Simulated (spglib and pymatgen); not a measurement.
```cif
data_Cu6La8Sb16
_chemical_formula_sum 'La8 Cu6 Sb16'
_space_group_name_H-M_alt 'I-42m'
_space_group_IT_number 121
_space_group_name_Hall 'I -4 2'
_cell_length_a 6.28384
_cell_length_b 6.28384
_cell_length_c 20.11352
_cell_angle_alpha 90.000
_cell_angle_beta 90.000
_cell_angle_gamma 90.000
loop_
_atom_site_label
_atom_site_type_symbol
_atom_site_symmetry_multiplicity
_atom_site_Wyckoff_symbol
_atom_site_fract_x
_atom_site_fract_y
_atom_site_fract_z
_atom_site_occupancy
La1 La 8 i 0.25022 0.25022 0.12066 1
Cu1 Cu 2 b 0.00000 0.00000 0.50000 1
Cu2 Cu 4 c 0.00000 0.50000 0.00000 1
Sb1 Sb 8 i 0.25258 0.25258 0.43204 1
Sb2 Sb 4 e 0.00000 0.00000 0.25010 1
Sb3 Sb 4 d 0.00000 0.50000 0.25000 1
```

**Question.** Compute the powder pattern for Cu Kα radiation (λ = 1.54184 Å).

**Answer.** Simulated powder pattern, Cu Kα, λ = 1.54184 Å (kinematic, ideal powder, no thermal factors, no anomalous dispersion; the 30 strongest lines at most, above 1 %, up to 2θ = 90°):

| 2θ (°) | I/Imax (%) | hkl |
|---|---|---|
| 21.87 | 5.9 | (112) |
| 26.59 | 16 | (006) |
| 26.77 | 20 | (114) |
| 28.41 | 4.9 | (200) |
| 29.79 | 32 | (202) |
| 33.49 | 38 | (116) |
| 33.64 | 100 | (204) |
| 35.71 | 7.1 | (008) |
| 40.61 | 52 | (220) |
| 46.25 | 9.8 | (208) |
| 49.20 | 12 | (226) |
| 49.31 | 7.3 | (314) |
| 49.76 | 18 | (1 1 10) |
| 53.62 | 20 | (316) |
| 55.17 | 7.9 | (228) |
| 58.78 | 17 | (400) |
| 58.89 | 4.5 | (1 1 12) |
| 62.84 | 9.6 | (2 0 12) |
| 65.63 | 5.1 | (406) |
| 66.10 | 15 | (3 1 10) |
| 67.28 | 6.2 | (422) |
| 69.37 | 4.5 | (336) |
| 69.45 | 23 | (424) |
| 70.71 | 3.7 | (408) |
| 73.99 | 4.5 | (3 1 12) |
| 77.88 | 3.9 | (428) |
| 80.54 | 4.4 | (3 3 10) |
| 83.59 | 5.6 | (516) |
| 87.90 | 5.6 | (440) |
| 89.60 | 9.4 | (2 2 16) |

The structure is the DFT-relaxed one (GGA, GGA+U or r2SCAN) of Materials Project entry mp-1223074. Analysis: spglib and pymatgen, 0.01 Å.
